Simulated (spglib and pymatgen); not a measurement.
Space group P-42₁m (No. 113); a = b = 8.761 Å, c = 5.676 Å, α = β = γ = 90.00°

```
atom  site  symmetry       x       y       z
----  ----  --------  ------  ------  ------
K       4e       ..m  0.3371  0.1629  0.5102
Mn      2a      -4..  0.0000  0.0000  0.0000
V       4e       ..m  0.6400  0.1400  0.0568
O       2c      2.mm  0.5000  0.0000  0.1614
O       4e       ..m  0.1445  0.3555  0.2396
O       8f         1  0.5879  0.3154  0.1768
```

Task: With the formal charges K +1, Mn +2, V +5, O -2, give the electrostatic site potentials and the Ewald energy per formula unit.

Result: Ewald energy -477.20 eV per K2MnV2O7 (-46043 kJ/mol). Potentials: K (4e) -11.05 V, Mn (2a) -24.07 V, V (4e) -50.61 V, O (2c) 33.16 V, O (4e) 25.65 V, O (8f) 26.15 V (zero of potential: the cell average). This is the point-charge term alone, without repulsion, polarisation or covalency.

Structure: Materials Project mp-18251, relaxed with DFT. (spglib and pymatgen; tolerance 0.01 Å.)
